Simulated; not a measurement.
The gradient vanishes at this geometry of CSi3 (point group Cs).

```xyz
4

Si     0.1669     1.1769    -0.1189
C      1.5111     0.0000     0.2523
Si     0.1669    -1.1769    -0.1189
Si    -1.8450     0.0000     0.1000
```
Charge 0, spin multiplicity 1.

Q: A frequency calculation with PBE0-D3(BJ)/def2-TZVP, restricted follows. What does it show?

A: Minimum. Harmonic wavenumbers (cm⁻¹): 130, 286, 416, 477, 694, 767. The finite-difference Hessian keeps the D3 coordination weights fixed. Another start of this set ends 52.4 kcal/mol lower at this level (planar, 5 bonds (1 C with 3 neighbours, 2 Si with 2 neighbours, 1 Si with 3 neighbours); C2v). The multiplicity was held at 1; other spin states were not compared, and one may lie lower.
